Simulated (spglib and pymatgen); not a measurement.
## CoCl$_{2}$: one structure

The cell below is in an arbitrary setting: basis, origin, orientation and order of atoms are not standard.

```yaml
crystal:
  lattice:
    - [4.90317, -4.36519, 2.25978]
    - [4.78976, -2.24792, -4.49529]
    - [6.66578, -1.45313, 1.28777]
  atoms:
    - { symbol: Cl, position: [0.48345, 0.16085, 0.85043] }
    - { symbol: Cl, position: [0.76171, 0.77245, 0.51709] }
    - { symbol: Cl, position: [0.98345, 0.66085, 0.85043] }
    - { symbol: Cl, position: [0.26171, 0.27245, 0.51709] }
    - { symbol: Co, position: [0.37258, 0.71665, 0.18376] }
    - { symbol: Co, position: [0.87258, 0.21665, 0.18376] }
```

Q: Determine the space group and list the independent atoms.

A: Trigonal, point group -3m, Pearson symbol hP3, CdI2 type structure; the primitive cell holds 3 atoms. Sites, in one of the equivalent choices of origin:

Space group P-3m1 (No. 164); a = b = 3.5400 Å, c = 5.9725 Å, α = β = 90.00°, γ = 120.00°

| atom | site | symmetry | x | y | z |
|---|---|---|---|---|---|
| Co | 1a | -3m. | 0.0000 | 0.0000 | 0.0000 |
| Cl | 2d | 3m. | 0.3333 | 0.6667 | 0.2217 |

Structure: Materials Project mp-696114, relaxed with DFT. Worked out with spglib and pymatgen to 0.01 Å.
